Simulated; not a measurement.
Space group P6₄22 (No. 181); a = b = 3.260 Å, c = 6.940 Å, α = β = 90.00°, γ = 120.00°

```json
[
 {"atom": "B", "site": "3c", "symmetry": "222", "x": "0.5000", "y": "0.0000", "z": "0.0000"},
 {"atom": "P", "site": "3d", "symmetry": "222", "x": "0.5000", "y": "0.0000", "z": "0.5000"}
]
```

Task: Expand the sites to the full conventional cell.

Result: 6 atoms, in fractional coordinates:

| atom | x | y | z |
|---|---|---|---|
| B | 0.0000 | 0.5000 | 0.3333 |
| B | 0.5000 | 0.0000 | 0.0000 |
| B | 0.5000 | 0.5000 | 0.6667 |
| P | 0.0000 | 0.5000 | 0.8333 |
| P | 0.5000 | 0.0000 | 0.5000 |
| P | 0.5000 | 0.5000 | 0.1667 |

The structure was relaxed: PBEsol, not spin-polarised, no dispersion term. These elements were put into this structure type; it need not be a real phase. By spglib and pymatgen, symprec 0.01 Å.
